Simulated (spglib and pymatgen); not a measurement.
Sr(GaTe₂)₂ in Cccm

Space group Cccm (No. 66); a = 6.7713 Å, b = 11.7897 Å, c = 11.8516 Å, α = β = γ = 90.00°

| atom | site | symmetry | x | y | z |
|---|---|---|---|---|---|
| Sr | 4b | 222 | 0.0000 | 0.5000 | 0.2500 |
| Ga | 8l | ..m | 0.0012 | 0.2413 | 0.0000 |
| Te | 8l | ..m | 0.2357 | 0.5786 | 0.0000 |
| Te | 8k | ..2 | 0.2500 | 0.2500 | 0.1718 |

Question: List all atoms of the conventional cell.

Answer: 28 atoms, in fractional coordinates:

```csv
atom,x,y,z
Sr,0.0000,0.5000,0.2500
Sr,0.0000,0.5000,0.7500
Sr,0.5000,0.0000,0.2500
Sr,0.5000,0.0000,0.7500
Ga,0.0012,0.2413,0.0000
Ga,0.0012,0.7587,0.5000
Ga,0.4988,0.2587,0.0000
Ga,0.4988,0.7413,0.5000
Ga,0.5012,0.2587,0.5000
Ga,0.5012,0.7413,0.0000
Ga,0.9988,0.2413,0.5000
Ga,0.9988,0.7587,0.0000
Te,0.2357,0.4214,0.5000
Te,0.2357,0.5786,0.0000
Te,0.2643,0.0786,0.5000
Te,0.2643,0.9214,0.0000
Te,0.7357,0.0786,0.0000
Te,0.7357,0.9214,0.5000
Te,0.7643,0.4214,0.0000
Te,0.7643,0.5786,0.5000
Te,0.2500,0.2500,0.1718
Te,0.2500,0.2500,0.8282
Te,0.2500,0.7500,0.3282
Te,0.2500,0.7500,0.6718
Te,0.7500,0.2500,0.3282
Te,0.7500,0.2500,0.6718
Te,0.7500,0.7500,0.1718
Te,0.7500,0.7500,0.8282
```

Coordinates from mp-6987 of the Materials Project (computed, not measured). By spglib and pymatgen, symprec 0.01 Å.
